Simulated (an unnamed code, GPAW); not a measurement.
# butadiene-1,4-dithiol between two Ni chains: relaxation, then transmission at several levels, part 3 of 4

How well does butadiene-1,4-dithiol between two Ni chains conduct once its atoms have relaxed, and how much do cheaper levels lose?

GPAW 26.7.0 and the unnamed code; unnamed-code plane waves; relaxation of the junction with the lead ends held; PAW set soft_1 (the session's first sound run).

So far, conductance (G₀): step 3 (plane-wave reference (PBE)) 0.754.

### Step 4. Double-zeta polarised basis

Localised orbitals split the wire into layers that couple to their neighbours alone, which is what the Green's function method needs; double zeta with polarisation is the usual level for numbers.

This step: GPAW LCAO, PAW setups; Landauer transmission from Green's functions with principal layers (ASE), zero bias (GPAW 26.7.0).

The input, run.py:

```python
import json
import numpy as np
from ase import Atoms
from ase.transport.calculators import TransportCalculator
from gpaw import GPAW, FermiDirac
from gpaw.lcao.tools import get_lcao_hamiltonian
from scipy.linalg import eigh

# The junction with lead layers at both ends, along the third cell vector
device = Atoms(
    ['Ni', 'Ni', 'Ni', 'Ni', 'Ni', 'Ni', 'Ni', 'Ni', 'S', 'H', 'C', 'C', 'H', 'H', 'C', 'C', 'H', 'S', 'Ni', 'Ni', 'Ni', 'Ni', 'Ni', 'Ni', 'Ni', 'Ni'],
    positions=[
        [5.50999, 4.50000, 1.08000],
        [5.50999, 4.50000, 3.24000],
        [5.50999, 4.50000, 5.40000],
        [5.50999, 4.50000, 7.56000],
        [5.50999, 4.50000, 9.72000],
        [5.50999, 4.50000, 11.88000],
        [4.49237, 3.75597, 13.68832],
        [5.26269, 4.49641, 15.62419],
        [3.98998, 4.71430, 17.26941],
        [6.48716, 4.55044, 19.14697],
        [4.35250, 4.53286, 18.93933],
        [5.52942, 4.49939, 19.67319],
        [3.41906, 4.47079, 19.51122],
        [7.65757, 4.42289, 21.25681],
        [5.54657, 4.41199, 21.08989],
        [6.72181, 4.37418, 21.82611],
        [4.58832, 4.36065, 21.61517],
        [7.07533, 4.18122, 23.49701],
        [5.79865, 4.43250, 25.13397],
        [6.59832, 5.11821, 27.08228],
        [5.50999, 4.50000, 28.90212],
        [5.50999, 4.50000, 31.06212],
        [5.50999, 4.50000, 33.22212],
        [5.50999, 4.50000, 35.38212],
        [5.50999, 4.50000, 37.54212],
        [5.50999, 4.50000, 39.70212]],
    cell=[[11.01999, 0.0, 0.0], [0.0, 9.0, 0.0], [0.0, 0.0, 40.78212]],
    pbc=True,
    magmoms=[1.0, 1.0, 1.0, 1.0, 1.0, 1.0, 1.0, 1.0, 0.0, 0.0, 0.0, 0.0, 0.0, 0.0, 0.0, 0.0, 0.0, 0.0, 1.0, 1.0, 1.0, 1.0, 1.0, 1.0, 1.0, 1.0])

# One principal layer of the lead: the first 5 atoms of the device
lead = Atoms(
    ['Ni', 'Ni', 'Ni', 'Ni', 'Ni'],
    positions=[
        [5.50999, 4.50000, 1.08000],
        [5.50999, 4.50000, 3.24000],
        [5.50999, 4.50000, 5.40000],
        [5.50999, 4.50000, 7.56000],
        [5.50999, 4.50000, 9.72000]],
    cell=[[11.01999, 0.0, 0.0], [0.0, 9.0, 0.0], [0.0, 0.0, 10.8]],
    pbc=True,
    magmoms=[1.0, 1.0, 1.0, 1.0, 1.0])

settings = dict(mode='lcao', basis='dzp', xc='PBE', h=0.18,
                occupations=FermiDirac(0.1), maxiter=250,
                mixer=dict(beta=0.05, nmaxold=8, weight=100.0),
                convergence=dict(density=0.0001))
energies = np.arange(-2, 2 + 1e-9, 0.025)
eta = 0.0001
n1, n2 = 1, 1
# k and -k transmit alike, so half of the mesh across the current serves
mesh = [(i, j) for i in range(n1) for j in range(n2) if (i, j) <= (-i % n1, -j % n2)]
weights = np.array([1 if (i, j) == (-i % n1, -j % n2) else 2 for i, j in mesh]) / (n1 * n2)


def ground_state(atoms, size, txt):
    atoms.calc = GPAW(kpts={'size': size, 'gamma': True}, symmetry={'tolerance': 1e-3}, txt=txt, **settings)
    atoms.get_potential_energy()
    return atoms.calc.get_fermi_level()


def blocks(atoms, fermi, points, nz, cells):
    """H - E_F S and S between cell 0 and the cells above it, at each point across the current."""
    kz = np.arange(nz) / nz
    calc = atoms.calc.fixed_density(kpts=[(*k, z) for k in points for z in kz], symmetry='off', txt=None)
    H, S = get_lcao_hamiltonian(calc)
    H = (H - fermi * S).reshape(len(H), len(points), nz, *S.shape[1:])
    S = S.reshape(H.shape[1:])
    phases = [np.exp(-2j * np.pi * kz * R) / nz for R in cells]
    return [(np.einsum('skzij,z->ksij', H, p), np.einsum('kzij,z->kij', S, p)) for p in phases]


def pair(a, b):
    return np.block([[a, b], [b.T.conj(), a]])


def count_channels(h, s, cells, nk=240):
    """Half the number of times that the lead's bands cross each energy, unfolded to its shortest repeat."""
    b = len(h) // cells
    bands = []
    for k in (np.arange(nk + 1) + 0.5) / nk:
        hk, sk = h[:b, :b].copy(), s[:b, :b].copy()
        for R in range(1, cells):
            phase, block = np.exp(2j * np.pi * k * R), slice(R * b, (R + 1) * b)
            hk += h[:b, block] * phase + (h[:b, block] * phase).T.conj()
            sk += s[:b, block] * phase + (s[:b, block] * phase).T.conj()
        w, u = eigh(sk)
        x = u[:, w > 1e-5] / w[w > 1e-5]**0.5  # drop near-dependent combinations
        bands.append(np.r_[eigh(x.T.conj() @ hk @ x, eigvals_only=True), [1e9] * (w <= 1e-5).sum()])
    below = np.array(bands)[:, :, None] < energies
    return (below[1:] != below[:-1]).sum((0, 1)) / 2


fermi_lead = ground_state(lead, (1, 1, 11), 'lead.txt')
fermi_device = ground_state(device, (1, 1, 2), 'device.txt')
T, channels, eigen, tail, misfit, shifts = [], [], [], 0.0, 0.0, []
for first in range(0, len(mesh), 82):
    points = [(i / n1, j / n2) for i, j in mesh[first:first + 82]]
    (H0k, S0k), (H1k, S1k), (H2k, _) = blocks(lead, fermi_lead, points, 5, range(3))
    [(Hk, Sk)] = blocks(device, fermi_device, points, 2, [0])
    tail = max(tail, abs(H2k).max())
    for H0, S0, H1, S1, H, S in zip(H0k, S0k, H1k, S1k, Hk, Sk):
        n = len(S0)
        # Shift the lead onto the potential of the device's first layer
        shift = ((H[:, 0, 0] - H0[:, 0, 0]) / S0[0, 0]).real.mean()
        shifts.append(shift)
        misfit = max(misfit, abs(H[:, :n, :n] - H0 - shift * S0).max())
        Tk, Ck, Ek = [], [], []
        for s in range(len(H)):
            t = s % len(H0)  # a lead without moments serves both spins
            h1, s1 = pair(H0[t] + shift * S0, H1[t] + shift * S1), pair(S0, S1)
            leads = dict(h1=h1, s1=s1, energies=energies, eta=eta, eta1=eta, eta2=eta)
            calc = TransportCalculator(h=H[s], s=S, eigenchannels=3, **leads)
            Tk.append(calc.get_transmission())
            Ek.append(np.sort(calc.eigenchannels_ne, axis=0)[::-1])
            Ck.append(count_channels(h1, s1, 10))
        T.append(Tk)
        channels.append(Ck)
        eigen.append(Ek)
T, channels = np.array(T), np.array(channels)
mean, open_channels = np.einsum('kse,k->se', T, weights), np.einsum('kse,k->se', channels, weights)

print(f'basis functions: device {len(S)}, principal layer {n}')
print(f'Fermi level: lead {fermi_lead:.4f} eV, device {fermi_device:.4f} eV; lead shifted by {np.mean(shifts):.4f} eV')
print(f'largest coupling past the next layer {tail:.2e} eV, largest misfit of the first layer {misfit:.3f} eV')
print('  E-E_F (eV)   ' + 'T up        T down      channels up  channels down')
for e, t, c in zip(energies, mean.T, open_channels.T):
    print(f'{e:10.3f}  ', *[f'{x:11.4e}' for x in t], *[f'{x:9.4f}' for x in c])

kT = 8.617333e-5 * 300
fine = np.linspace(energies[0], energies[-1], 4001)
both = np.exp(np.interp(fine, energies, np.log(np.maximum(mean.sum(0) * 2 / len(mean), 1e-30))))
fermi = lambda mu: 1 / (1 + np.exp(np.clip((fine - mu) / kT, -200, 200)))
slope = fermi(0) * (1 - fermi(0)) / kT
G = np.trapezoid(both * slope, fine) / 2
seebeck = -np.trapezoid(both * slope * fine, fine) / (2 * G * 300) * 1e6
print(f'conductance at 300 K: {G:.5g} G0 a cell; thermopower {seebeck:.4g} uV/K')
bias = [0.1, 0.2, 0.5, 1.0, 1.5, 2.0]
current = [38.74 * np.trapezoid(both * (fermi(V / 2) - fermi(-V / 2)), fine) for V in bias]
for V, I in zip(bias, current):
    print(f'current from the zero-bias T(E) at {V} V: {I:.5g} uA')
zero = abs(energies).argmin()
json.dump(dict(energies=energies.tolist(), T=mean.tolist(), channels=open_channels.tolist(), G=G, seebeck=seebeck,
               bias=bias, current=current, tail=tail, misfit=misfit, shift=np.mean(shifts), n_device=len(S), n_lead=n,
               fermi=[fermi_lead, fermi_device], energy=device.get_potential_energy(),
               moments=device.get_magnetic_moments().tolist(), mesh=mesh, weights=weights.tolist(),
               T_k=T[:, :, zero].tolist(), eigen=np.array(eigen[0]).tolist()), open('result.json', 'w'))
```

Launch:

```sh
OMP_NUM_THREADS=1 OPENBLAS_NUM_THREADS=1 python run.py
```

What it wrote:

```text
basis functions: device 530, principal layer 135
Fermi level: lead -3.6536 eV, device -3.5162 eV; lead shifted by 0.0028 eV
largest coupling past the next layer 1.00e-05 eV, largest misfit of the first layer 0.116 eV
  E-E_F (eV)   T up        T down      [channel counts left out]
    -2.000    4.3350e-01  3.4923e-03
    -1.975    4.4006e-01  4.4215e-03
    -1.950    4.4788e-01  5.7377e-03
    -1.925    4.5456e-01  7.8679e-03
    -1.900    4.5654e-01  1.3237e-02
    -1.875    4.4983e-01  7.3566e-03
    -1.850    4.3119e-01  5.6430e-03
    -1.825    3.9984e-01  4.4781e-03
    -1.800    3.5881e-01  3.5947e-03
    -1.775    3.1436e-01  2.9625e-03
    -1.750    2.7388e-01  2.5381e-03
    -1.725    2.4312e-01  2.2587e-03
    -1.700    2.2621e-01  2.0833e-03
    -1.675    2.2792e-01  1.9830e-03
    -1.650    2.5997e-01  1.9424e-03
    -1.625    3.6387e-01  1.9571e-03
[...]
1.825    1.8862e-02  4.8320e-01
     1.850    2.0819e-02  4.3730e-02
     1.875    2.3432e-02  3.1129e-02
     1.900    2.6938e-02  2.9108e-02
     1.925    3.1787e-02  2.9974e-02
     1.950    3.9044e-02  3.2518e-02
     1.975    7.7163e-02  3.6640e-02
     2.000    1.6511e-01  4.2744e-02
conductance at 300 K: 0.60264 G0 a cell; thermopower 18.37 uV/K
current from the zero-bias T(E) at 0.1 V: 4.7253 uA
current from the zero-bias T(E) at 0.2 V: 9.5287 uA
current from the zero-bias T(E) at 0.5 V: 20.944 uA
current from the zero-bias T(E) at 1.0 V: 31.15 uA
current from the zero-bias T(E) at 1.5 V: 34.805 uA
current from the zero-bias T(E) at 2.0 V: 44.496 uA
```

Numbers from this step:

```yaml
conductance: 0.6026 G₀
largest_coupling_past_the_next_principal_layer: 1.00e-5 eV
largest_misfit_of_the_first_principal_layer: 0.1164 eV
shift_that_aligns_the_lead: 0.002828 eV
basis_functions_of_the_junction: 530
basis_functions_of_a_principal_layer: 135
transmission_at_the_fermi_level_spin_up: 0.4302
transmission_at_the_fermi_level_spin_down: 0.6871
```

Each spin. Table of transmission, zone mean by energy, zero at the Fermi level:

```csv
energy (eV),"T, spin up","T, spin down"
-2.000,0.433,0.00349
-1.800,0.359,0.00359
-1.600,0.735,0.00203
-1.575,0.851,0.00218
-1.400,0.0721,0.00827
-1.200,0.272,0.411
-1.150,0.602,0.994
-1.125,0.885,0.916
-1.050,0.978,0.830
-1.000,0.584,0.919
-0.875,0.672,0.931
-0.800,0.0556,0.456
-0.600,0.0233,0.0835
-0.400,0.0589,0.163
-0.200,0.249,0.984
-0.075,0.996,0.630
0.000,0.430,0.687
0.200,0.0457,0.572
0.400,0.0146,0.993
0.600,0.00727,0.138
0.800,0.00471,0.0329
1.000,0.00371,0.0119
1.200,0.00344,0.00709
1.400,0.00357,0.00591
1.600,7.7e-4,0.00628
1.800,0.0174,4.4e-4
2.000,0.165,0.0427
```

Not self-consistent under bias; the bias window is split evenly. Current through one cell, from the zero-bias transmission against bias:

```csv
bias (V),"current through one cell, from the zero-bias transmission (μA)"
0.100,4.73
0.200,9.53
0.500,20.9
1.000,31.2
1.500,34.8
2.000,44.5
```

Transmission of the three most open eigenchannels against energy, zero at the Fermi level:

```csv
energy (eV),channel 1 up,channel 2 up,channel 3 up,channel 1 down,channel 2 down,channel 3 down
-2.000,0.431,0.00291,3.1e-5,0.00349,0,0
-1.800,0.356,0.00293,9.3e-5,0.00354,5.1e-5,5.3e-12
-1.600,0.730,0.00449,1.8e-4,0.00164,3.9e-4,1.3e-9
-1.400,0.0646,0.00743,9.6e-5,0.00493,0.00334,3.4e-7
-1.200,0.254,0.0182,8.5e-5,0.406,0.00524,2.9e-6
-1.000,0.581,0.00278,1.4e-4,0.908,0.0115,5.1e-5
-0.800,0.0555,1.2e-4,4.4e-6,0.405,0.0507,1.8e-5
-0.600,0.0233,0,0,0.0622,0.0212,7.7e-5
-0.400,0.0589,0,0,0.155,0.00804,9.9e-6
-0.200,0.249,0,0,0.983,7.8e-4,8.4e-6
0.000,0.430,0,0,0.687,2.3e-5,9.6e-6
0.200,0.0457,0,0,0.572,1.4e-5,4.8e-6
0.400,0.0146,0,0,0.993,1.2e-5,8.7e-7
0.600,0.00727,0,0,0.138,3.8e-6,3.7e-7
0.800,0.00471,0,0,0.0329,0,0
1.000,0.00371,0,0,0.0119,0,0
1.200,0.00344,0,0,0.00709,0,0
1.400,0.00357,0,0,0.00591,0,0
1.600,7.7e-4,9.3e-12,0,0.00628,0,0
1.800,0.0174,0,0,4.4e-4,3.2e-11,0
2.000,0.165,2.1e-4,1.7e-5,0.0427,1.2e-12,1.1e-12
```

Site moment by element, in μB:

```csv
element,atoms,mean,spread (r.m.s.),least,largest
Ni,16,1.14,0.11,0.87,1.21
S,2,0.03,0.00,0.03,0.03
H,4,0.00,0.00,0.00,0.00
C,4,0.00,0.00,0.00,0.01
```

The atoms farthest from the mean of their element:

```csv
atom,"x, y, z (Å)",site moment (μB)
Ni19,"5.80, 4.43, 25.13",0.87
Ni8,"5.26, 4.50, 15.62",0.87
Ni22,"5.51, 4.50, 31.06",1.21
Ni5,"5.51, 4.50, 9.72",1.21
Ni2,"5.51, 4.50, 3.24",1.21
Ni25,"5.51, 4.50, 37.54",1.21
Ni7,"4.49, 3.76, 13.69",1.07
Ni20,"6.60, 5.12, 27.08",1.07
```

At the Fermi level T is 0.559 against 0.845 in plane waves. Couplings past the next layer reach 1.0e-5 eV, small enough to drop; the matrix elements of the cell's first layer differ from the bulk lead's by up to 0.12 eV. That layer keeps its own values in the calculation, and only beyond it is the lead taken as perfect. The Fermi levels of lead and junction count from different zeros of potential, one for each periodic cell; with both set to zero, the small remaining shift is what aligns them. By hand: G = 0.6026 × 77.48 μS = 46.7 μS, a resistance of 21.4 kΩ; at 0.1 V a linear junction would pass 4.67 μA, and the integral over the bias window gives 4.73 μA.

### Step 5. GPAW, szp: basis = "szp(dzp)"

One radial function a shell plus polarisation makes the matrices smaller; the question is what that costs.

run.py, as its differences from that of step 4:

```diff
@@ -55,3 +55,3 @@
 
-settings = dict(mode='lcao', basis='dzp', xc='PBE', h=0.18,
+settings = dict(mode='lcao', basis='szp(dzp)', xc='PBE', h=0.18,
                 occupations=FermiDirac(0.1), maxiter=250,
```

What it wrote:

```text
basis functions: device 310, principal layer 75
Fermi level: lead -3.2941 eV, device -3.3145 eV; lead shifted by -0.0482 eV
largest coupling past the next layer 1.01e-05 eV, largest misfit of the first layer 0.506 eV
  E-E_F (eV)   T up        T down      [channel counts left out]
    -2.000    8.7997e-01  8.9078e-03
    -1.975    8.5472e-01  1.0804e-02
    -1.950    2.6527e-01  1.2832e-02
[...]
1.975    9.2896e-01  9.5965e-01
     2.000    8.7249e-01  9.9357e-01
conductance at 300 K: 0.44335 G0 a cell; thermopower 11.48 uV/K
current from the zero-bias T(E) at 0.1 V: 3.4559 uA
current from the zero-bias T(E) at 0.2 V: 6.8667 uA
current from the zero-bias T(E) at 0.5 V: 14.98 uA
current from the zero-bias T(E) at 1.0 V: 26.241 uA
current from the zero-bias T(E) at 1.5 V: 30.085 uA
current from the zero-bias T(E) at 2.0 V: 35.607 uA
```

Numbers from this step:

* conductance: 0.4433 G₀
* largest coupling past the next principal layer: 1.01e-5 eV
* largest misfit of the first principal layer: 0.5061 eV
* shift that aligns the lead: -0.04820 eV
* basis functions of the junction: 310
* basis functions of a principal layer: 75
* transmission at the Fermi level, spin up: 0.03630
* transmission at the Fermi level, spin down: 0.8565

Each spin. Table of transmission, zone mean by energy, zero at the Fermi level:

```csv
energy (eV),"T, spin up","T, spin down"
-2.000,0.880,0.00891
-1.900,0.801,0.0119
-1.800,0.991,0.00150
-1.700,0.119,0.00181
-1.600,0.0531,0.00281
-1.500,0.323,0.00669
-1.400,0.0509,0.0217
-1.300,0.492,0.0843
-1.275,0.950,0.130
-1.200,1.33,0.724
-1.175,0.109,0.991
-1.100,0.465,0.540
-1.000,0.108,0.547
-0.900,0.0690,0.566
-0.800,0.0145,0.326
-0.700,0.0294,0.227
-0.600,0.0676,0.00858
-0.500,0.132,0.00639
-0.400,0.345,0.0179
-0.300,0.996,0.148
-0.200,0.293,0.280
-0.100,0.0845,0.859
0.000,0.0363,0.857
0.100,0.0196,0.511
0.200,0.0123,0.617
0.300,0.00862,0.296
0.400,0.00656,0.900
0.425,0.00619,0.989
0.500,0.00534,0.479
0.600,0.00462,0.213
0.700,0.00421,0.0883
0.800,0.00400,0.0384
0.900,0.00394,0.0226
1.000,0.00384,0.0161
1.100,0.00196,0.0131
1.200,0.0100,0.0120
1.300,0.0102,0.0117
1.400,0.0260,0.0178
1.500,0.0647,0.0287
1.600,0.142,0.0843
1.700,0.319,0.182
1.800,0.679,0.381
1.900,0.993,0.725
1.925,0.999,0.818
2.000,0.872,0.994
```

The conductance, 0.443 G₀, lies 26 % below that of the dzp run. The first layer now differs from the lead by 0.51 eV after a shift of -0.048 eV, a far poorer match of lead and junction than at the start, whatever the conductance shows.

### Step 6. GPAW, sz: basis = "sz(dzp)"

The minimal basis is the cheapest rung: no second zeta and no polarisation.

run.py, as its differences from that of step 5:

```diff
@@ -55,3 +55,3 @@
 
-settings = dict(mode='lcao', basis='szp(dzp)', xc='PBE', h=0.18,
+settings = dict(mode='lcao', basis='sz(dzp)', xc='PBE', h=0.18,
                 occupations=FermiDirac(0.1), maxiter=250,
```

What it wrote:

```text
basis functions: device 220, principal layer 60
Fermi level: lead -3.3409 eV, device -3.3857 eV; lead shifted by -0.0408 eV
largest coupling past the next layer 1.02e-05 eV, largest misfit of the first layer 0.527 eV
  E-E_F (eV)   T up        T down      [channel counts left out]
    -2.000    9.0052e-01  3.2432e-03
    -1.975    9.1307e-01  4.4763e-03
    -1.950    8.7278e-01  5.1092e-03
[...]
1.975    8.3471e-01  9.9905e-01
     2.000    7.7247e-01  9.9326e-01
conductance at 300 K: 0.28883 G0 a cell; thermopower -48.92 uV/K
current from the zero-bias T(E) at 0.1 V: 2.244 uA
current from the zero-bias T(E) at 0.2 V: 4.3604 uA
current from the zero-bias T(E) at 0.5 V: 9.0001 uA
current from the zero-bias T(E) at 1.0 V: 18.144 uA
current from the zero-bias T(E) at 1.5 V: 23.759 uA
current from the zero-bias T(E) at 2.0 V: 27.815 uA
```

This step gave:

| Quantity | Value |
| --- | --- |
| conductance | 0.2888 G₀ |
| largest coupling past the next principal layer | 1.02e-5 eV |
| largest misfit of the first principal layer | 0.5267 eV |
| shift that aligns the lead | -0.04083 eV |
| basis functions of the junction | 220 |
| basis functions of a principal layer | 60 |
| transmission at the Fermi level, spin up | 0.008597 |
| transmission at the Fermi level, spin down | 0.4869 |

Each spin. Table of transmission, zone mean by energy, zero at the Fermi level:

```csv
energy (eV),"T, spin up","T, spin down"
-2.000,0.901,0.00324
-1.800,0.0484,0.00113
-1.600,0.264,0.00305
-1.550,1.01,0.00700
-1.400,0.208,0.0756
-1.325,0.277,0.325
-1.200,0.0413,0.465
-1.050,0.785,0.443
-1.000,0.0639,0.524
-0.800,0.0334,0.105
-0.600,0.278,0.167
-0.500,0.969,0.0119
-0.400,0.275,0.0340
-0.200,0.0272,0.0345
0.000,0.00860,0.487
0.050,0.00702,0.980
0.175,0.00466,0.986
0.200,0.00436,0.643
0.400,0.00291,0.939
0.600,0.00234,0.188
0.800,0.00202,0.0296
1.000,6.9e-7,0.0124
1.200,0.00732,0.00799
1.400,0.0369,0.0215
1.600,0.180,0.115
1.800,0.829,0.478
1.875,1.000,0.755
2.000,0.772,0.993
```

The conductance, 0.289 G₀, lies 52 % below that of the dzp run. One computed point stands apart from its neighbours (T = 0.199 at 0.125 eV, between 0.449 and 0.432), which enters the thermal average. The first layer now differs from the lead by 0.53 eV after a shift of -0.041 eV, a far poorer match of lead and junction than at the start, whatever the conductance shows.

[end of part 3 of 4]

[Logs are printed without paths, hosts, clocks, repeated set-up lines and the standing remarks that a program may print on its own settings, such as how far it seeks lower states.]

[Hosts, paths, dates, database ids (printed as entryN), source tags and the programs' standing remarks are cut or masked in the printed files.]
